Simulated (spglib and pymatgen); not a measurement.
## CaZrF$_{6}$ structure problem

Space group Fm-3m (No. 225); a = b = c = 8.5367 Å, α = β = γ = 90.00°

```json
[
 {"atom": "Ca", "site": "4b", "symmetry": "m-3m", "x": "0.5000", "y": "0.5000", "z": "0.5000"},
 {"atom": "Zr", "site": "4a", "symmetry": "m-3m", "x": "0.0000", "y": "0.0000", "z": "0.0000"},
 {"atom": "F", "site": "24e", "symmetry": "4m.m", "x": "0.0000", "y": "0.0000", "z": "0.2362"}
]
```

**Question.** Treat the ions as point charges Ca +2, Zr +4, F -1: what are the Madelung potentials and the lattice sum per formula unit?

**Answer.** Ewald energy -130.61 eV per CaZrF6 (-12602 kJ/mol). Potentials: Ca (4b) -20.24 V, Zr (4a) -35.51 V, F (24e) 13.11 V (zero of potential: the cell average). This is the point-charge term alone, without repulsion, polarisation or covalency.

Coordinates from mp-1025456 of the Materials Project (computed, not measured). By spglib and pymatgen, symprec 0.01 Å.
